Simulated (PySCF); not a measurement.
isopropyl alcohol (C3H8O), singlet, at a GFN2-xTB geometry; PySCF with MP2/STO-3G.

The PySCF input:
```python
from pyscf import gto, scf, mp

mol = gto.Mole()
mol.atom = '''
    O     0.01565662    1.36964409   -0.14121282
    C    -0.00415207    0.04843681    0.36666622
    H     0.87015861    1.76729649    0.05629399
    H     0.00798446    0.08449752    1.47036075
    C    -1.30897925   -0.58995783   -0.09524121
    C     1.20696879   -0.75039397   -0.11491209
    H    -1.32488141   -0.64502285   -1.18041357
    H     1.22241289   -0.77763018   -1.20224457
    H    -2.14808903    0.01795062    0.23068122
    H     2.13254859   -0.29510895    0.23533859
    H    -1.40790462   -1.58940028    0.31842772
    H     1.15949281   -1.76824509    0.26218081
'''
mol.basis = 'sto-3g'
mol.verbose = 4
mol.build()

mf = scf.RHF(mol)
mf.kernel()

pt = mp.MP2(mf, frozen=4)
pt.kernel()
print('E(MP2) = %.10f' % pt.e_tot)
mf.analyze()
```

The log (banner, timings and long lists left out):

```
PySCF version 2.14.0

[INPUT] verbose = 4
[INPUT] num. atoms = 12
[INPUT] num. electrons = 34
[INPUT] charge = 0
[INPUT] spin (= nelec alpha-beta = 2S) = 0
[INPUT] symmetry False subgroup None
[INPUT] Mole.unit = angstrom
[INPUT] Symbol           X                Y                Z      unit          X                Y                Z       unit  Magmom
[...]
nuclear repulsion = 135.119783794151
number of shells = 20
number of NR pGTOs = 84
number of NR cGTOs = 28
basis = sto-3g
ecp = {}

******** <class 'pyscf.scf.hf.RHF'> ********
method = RHF
initial guess = minao
damping factor = 0
level_shift factor = 0
DIIS = <class 'pyscf.scf.diis.CDIIS'>
diis_start_cycle = 1
diis_space = 8
diis_damp = 0
SCF conv_tol = 1e-09
SCF conv_tol_grad = None
SCF max_cycles = 50
direct_scf = True
direct_scf_tol = 1e-13
Set gradient conv threshold to 3.16228e-05
Initial guess from minao.
init E= -191.216433597085
[...]
cycle= 1 E= -190.641630713524  delta_E= 0.575  |g|= 0.436  |ddm|= 3.87
[...]
cycle= 2 E= -190.709702935074  delta_E= -0.0681  |g|= 0.103  |ddm|= 0.707
[...]
cycle= 3 E= -190.713032817383  delta_E= -0.00333  |g|= 0.0211  |ddm|= 0.147
[...]
cycle= 4 E= -190.713253183699  delta_E= -0.00022  |g|= 0.00292  |ddm|= 0.0464
[...]
cycle= 5 E= -190.713257045624  delta_E= -3.86e-06  |g|= 0.0006  |ddm|= 0.00557
[...]
cycle= 6 E= -190.713257278323  delta_E= -2.33e-07  |g|= 8.94e-05  |ddm|= 0.00155
[...]
cycle= 7 E= -190.713257282894  delta_E= -4.57e-09  |g|= 2.28e-05  |ddm|= 0.000194
[...]
cycle= 8 E= -190.713257283203  delta_E= -3.09e-10  |g|= 3.83e-06  |ddm|= 5.4e-05
[...]
Extra cycle  E= -190.713257283212  delta_E= -8.7e-12  |g|= 1.5e-06  |ddm|= 7.21e-06
converged SCF energy = -190.713257283212

******** <class 'pyscf.mp.mp2.RMP2'> ********
nocc = 13, nmo = 24
frozen orbitals 4
E(RMP2) = -190.900701222799  E_corr = -0.187443939587699
E(SCS-RMP2) = -190.921593740307  E_corr = -0.208336457095711
E_corr(same-spin) = -0.0191495427802239
E_corr(oppo-spin) = -0.168294396807475
E(MP2) = -190.9007012228
**** SCF Summaries ****
Total Energy =                        -190.713257283211647
Nuclear Repulsion Energy =             135.119783794151317
One-electron Energy =                 -528.070631993384836
Two-electron Energy =                  202.237590916021844
Two-electron Coulomb Energy =          229.072882368897695
DFT Exchange-Correlation Energy =      -26.835291452875850
HOMO-LUMO gap [eV] =                    24.449684541769333
**** MO energy ****
[...]
 ** Mulliken pop on meta-lowdin orthogonal AOs  **
 ** Mulliken pop  **
[...]
 ** Mulliken atomic charges  **
charge of    0O =     -0.23284
charge of    1C =      0.10430
charge of    2H =      0.12755
charge of    3H =      0.00977
charge of    4C =     -0.10841
charge of    5C =     -0.11937
charge of    6H =      0.03837
charge of    7H =      0.03760
charge of    8H =      0.04067
charge of    9H =      0.02969
charge of   10H =      0.03527
charge of   11H =      0.03740
Dipole moment(X, Y, Z, Debye):  1.07184, -0.68810,  0.62451
```
